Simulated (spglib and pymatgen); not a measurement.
K$_{2}$TcBr$_{6}$ structure problem

Space group Fm-3m (No. 225); a = 10.4263 Å, b = 10.4263 Å, c = 10.4263 Å, α = 90.00°, β = 90.00°, γ = 90.00°

```
atom  site  symmetry       x       y       z
----  ----  --------  ------  ------  ------
K       8c      -43m  0.2500  0.2500  0.2500
Tc      4a      m-3m  0.0000  0.0000  0.0000
Br     24e      4m.m  0.0000  0.0000  0.2415
```

### Question
Treat the ions as point charges K +1, Tc +4, Br -1: what are the Madelung potentials and the lattice sum per formula unit?

### Answer
Ewald energy -91.21 eV per K2TcBr6 (-8801 kJ/mol). Potentials: K (8c) -7.43 V, Tc (4a) -27.66 V, Br (24e) 9.48 V (zero of potential: the cell average). This is the point-charge term alone, without repulsion, polarisation or covalency.

Structure: Materials Project mp-1206472, relaxed with DFT. Worked out with spglib and pymatgen to 0.01 Å.
